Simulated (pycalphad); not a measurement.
## Phase fractions of W-0.8712Al (wt.%)

Computed with pycalphad from the COST 507 light-alloy database (1999), at 1 atm. No gas phase is included, though pure Al would boil below 2777 °C. The database dates from 1999; later assessments differ in places, in temperatures and in the compounds included. Phase fractions are per mole of atoms. Kinetics are ignored, which matters at the lower temperatures.

```csv
T (°C),bcc,liquid,AL4W
2777,0.978,0.022,-
2677,0.984,0.016,-
2577,0.989,0.011,-
2477,0.994,0.006,-
2377,0.999,0.001,-
2277,1.000,-,-
577,1.000,-,-
477,…,-,…
377,…,-,…
277,0.963,-,0.037
```

### Question
Fill in the missing entries.

### Answer

- 477, bcc: 0.991
- 477, AL4W: 0.009
- 377, bcc: 0.977
- 377, AL4W: 0.023

Database names, with the compositions (at.%) that they take in these runs: AL4W: Al 80 W 20.
